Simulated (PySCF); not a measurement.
Gas-phase reaction: C2F4 + CH3F + C2H2 (acetylene) → 5 CHF

Computed with PySCF and rigid-rotor harmonic-oscillator thermochemistry at 1 bar. † marks an energy on the PBE0/def2-TZVP geometry and frequencies; other levels use their own. MP2 and CCSD(T) freeze the core. 6-31G* has spherical d functions here. All species are closed-shell singlets. CHF: computed as isolated molecules; such fragments, hydroxides, amides, oligomers or adducts are transient or little studied in the gas. MP2 isn't extrapolated to the basis-set limit. CCSD(T) isn't extrapolated to the basis-set limit.

```csv
level,"ΔH°(298 K), kJ"
CCSD(T)/def2-SVP†,1401
CCSD(T)/def2-TZVPP†,1387
HF/6-31G*,1249
MP2/def2-SVP†,?
PBE/def2-SVP,1514
PBE/def2-TZVP†,?
PBE0/def2-QZVP†,1487
r2SCAN/def2-TZVP†,?
ωB97M-V/def2-TZVP†,?
```

Problem. Fill in the missing entries.

Solution. 
- MP2/def2-SVP†, ΔH°(298 K), kJ: 1523
- PBE/def2-TZVP†, ΔH°(298 K), kJ: 1472
- r2SCAN/def2-TZVP†, ΔH°(298 K), kJ: 1500
- ωB97M-V/def2-TZVP†, ΔH°(298 K), kJ: 1394
